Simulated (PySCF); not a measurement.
Excitations are Tamm–Dancoff values on a coarser integration grid. The basis has no diffuse functions, so Rydberg states are missing or too high.

Z-matrix (Å, degrees):
```
Si
O 1 1.6846
C 2 1.4037 1 124.99
H 3 1.1022 2 109.03 1 -178.43
H 3 1.1070 4 107.73 2 122.08
H 3 1.1074 4 107.66 5 115.83
C 1 1.8797 2 104.57 3 -177.71
H 7 1.1041 1 107.55 2 -59.61
H 7 1.1051 8 105.78 1 115.74
C 7 1.5347 8 110.12 9 119.59
H 10 1.1013 7 110.82 8 63.74
H 10 1.1023 11 107.74 7 122.88
H 10 1.1026 11 107.24 12 115.16
C 1 1.8895 2 109.39 3 62.66
H 14 1.1051 1 108.42 2 179.73
H 14 1.1056 15 105.27 1 -115.38
C 14 1.5350 15 110.45 16 -118.91
H 17 1.1019 14 111.17 15 -178.99
H 17 1.1021 18 106.89 14 -121.79
H 17 1.1023 18 107.67 19 -115.00
C 1 1.8903 2 109.55 3 -58.23
H 21 1.1046 1 107.76 2 -49.36
H 21 1.1050 22 105.65 1 -115.95
C 21 1.5356 22 110.20 23 -118.74
H 24 1.1023 21 112.05 22 58.53
H 24 1.1024 25 107.18 21 122.59
H 24 1.1025 25 107.14 26 114.61
```
Charge 0, spin multiplicity 1.

### Question
What is the computed S1 excitation (TDA), HOMO, S1–T1 gap (TDA), dipole moment and HOMO–LUMO gap (PBE-D3(BJ)/def2-TZVP // B3LYP-D3(BJ)/def2-SVP run with PySCF 2.14.0)?

### Answer

- S1 excitation (TDA) = 6.06 eV
- HOMO = -5.91 eV
- S1–T1 gap (TDA) = 0.07 eV
- dipole moment = 0.96 D
- HOMO–LUMO gap = 6.04 eV
